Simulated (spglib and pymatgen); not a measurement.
## Sm4Se3O4 in Amm2

Space group Amm2 (No. 38); a = 8.3919 Å, b = 3.9517 Å, c = 12.7517 Å, α = 90.00°, β = 90.00°, γ = 90.00°

| atom | site | symmetry | x | y | z |
|---|---|---|---|---|---|
| Sm | 4c | .m. | 0.2378 | 0.0000 | 0.6818 |
| Sm | 2b | mm2 | 0.5000 | 0.5000 | 0.5170 |
| Sm | 2a | mm2 | 0.0000 | 0.0000 | 0.0018 |
| Se | 2a | mm2 | 0.0000 | 0.0000 | 0.3143 |
| Se | 4c | .m. | 0.3508 | 0.0000 | 0.3542 |
| O | 2b | mm2 | 0.5000 | 0.5000 | 0.1146 |
| O | 4c | .m. | 0.2444 | 0.0000 | 0.0867 |
| O | 2a | mm2 | 0.0000 | 0.0000 | 0.5892 |

**Question.** Describe the stacking of atomic layers parallel to (100) and the surface mesh of an ideal cut.

**Answer.** Surface mesh 3.952 Å × 6.675 Å, angle 107.2°, area 25.20 Å². The stacking repeats (up to a lateral shift) every 8.392 Å. Layers (atoms within 0.1 Å grouped), per mesh:

```tsv
layer	height (Å)	atoms	gap to next (Å)
1	0.03	Sm O	0.92
2	0.95	Se	1.25
3	2.20	O Sm	1.25
4	3.45	Se	0.92
5	4.37	O Sm	2.02
6	6.40	O Se Sm	2.02
```

The structure is the DFT-relaxed one (GGA, GGA+U or r2SCAN) of Materials Project entry mp-550117. By spglib and pymatgen, symprec 0.01 Å.
